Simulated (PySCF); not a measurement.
Gas-phase reaction: Al₂H₆ + 2 C₃H₆ (cyclic) → 2 AlCH₃ + 2 C₂H₆

Computed with PySCF and rigid-rotor harmonic-oscillator thermochemistry at 1 bar. † marks an energy on the PBE0/def2-TZVP geometry and frequencies. MP2 freezes the core. All species are closed-shell singlets. Al₂H₆, AlCH₃: computed as isolated molecules; such fragments, hydroxides, amides, oligomers or adducts are transient or little studied in the gas. MP2 isn't extrapolated to the basis-set limit.

ωB97X-V/def2-TZVP† gives ΔH°(298 K) = 14 kJ.

Q: What do ωB97M-V/def2-TZVP†, BLYP/def2-TZVP†, MP2/def2-SVP† give?

A: ωB97M-V/def2-TZVP†: -27 kJ; BLYP/def2-TZVP†: -70 kJ; MP2/def2-SVP†: 4 kJ. For scale, ΔH°(298 K) is 14 kJ at this level, -27 kJ at ωB97M-V/def2-TZVP†, and runs from -70 to 23 kJ over the 19 levels computed.
